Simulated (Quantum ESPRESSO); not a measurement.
## One base run on GeTe (R3m, 2 atoms in the cell) and variants with one or two settings moved

```
CELL_PARAMETERS angstrom
      2.14057     1.23586     3.75997
     -2.14057     1.23586     3.75997
      0.00000    -2.47172     3.75997
ATOMIC_POSITIONS crystal
  Ge 0.99223 0.99223 0.99223
  Te 0.52878 0.52878 0.52878
```

Base run A: Quantum ESPRESSO with PBE, GBRV 1.5 ultrasoft (PBE) pseudopotentials, self-consistent single point.

Its settings: ecutwfc = 50 Ry; ecutrho = 250 Ry; occupations = fixed; potentials = {Ge: ge_pbe_v1.4.uspp.F.UPF, Te: te_pbe_v1.uspp.F.UPF}; K_POINTS = automatic 9 9 9 0 0 0; nbnd = 12; conv_thr = 1e-09 Ry; mixing_beta = 0.4.

The starting cell comes from a database of computed structures (which also holds hypothetical and non-ambient phases and stackings), without a prior relaxation at this level. Its lattice was rescaled by a random factor within 2.5 % of one. Spin-orbit coupling is off.

ΔF is the free energy per atom less that of run A. 

Run A gave: pressure (GPa) -1.83; largest force (eV/Å) 0.058; gap on the mesh (eV) 0.756; k-points 85; valence electrons 20.

Runs:
- B: lattice scaled by 1.015
- C: nosym: default → true
- D: 2 x 2 x 2 supercell at the zone centre alone; nbnd: 12 → 82; K_POINTS: automatic 9 9 9 0 0 0 → automatic 1 1 1 0 0 0
- E: ecutrho: 250 Ry → 600 Ry
- F: ecutwfc: 50 Ry → 30 Ry; ecutrho: 250 Ry → 150 Ry
- G: K_POINTS: automatic 9 9 9 0 0 0 → automatic 4 4 4 0 0 0
- H: mixing_beta: 0.4 → 0.2
- I: mixing_ndim: default → 4

Task: What does run F change against A?

Result: The free energy goes up by 111 meV/atom, the pressure goes from -1.83 to -7.31 GPa, the largest force hardly changes (0.058 to 0.057 eV/Å) and the gap on the mesh hardly changes (0.756 to 0.757 eV).

| run | ΔF (meV/atom) | pressure (GPa) | largest force (eV/Å) | gap on the mesh (eV) | k-points | valence electrons |
|---|---|---|---|---|---|---|
| A | 0.00 | -1.83 | 0.058 | 0.756 | 85 | 20 |
| B | 21.8 | -3.29 | 0.214 | 0.806 | 85 | 20 |
| C | 0.00 | -1.83 | 0.058 | 0.756 | 365 | 20 |
| D | 669.5 | 5.74 | 2.125 | 0.744 | 1 | 160 |
| E | 0.01 | -1.83 | 0.058 | 0.756 | 85 | 20 |
| F | 110.7 | -7.31 | 0.057 | 0.757 | 85 | 20 |
| G | -20.4 | -2.04 | 0.253 | 0.845 | 13 | 20 |
| H | 0.00 | -1.83 | 0.059 | 0.756 | 85 | 20 |
| I | 0.00 | -1.83 | 0.060 | 0.756 | 85 | 20 |
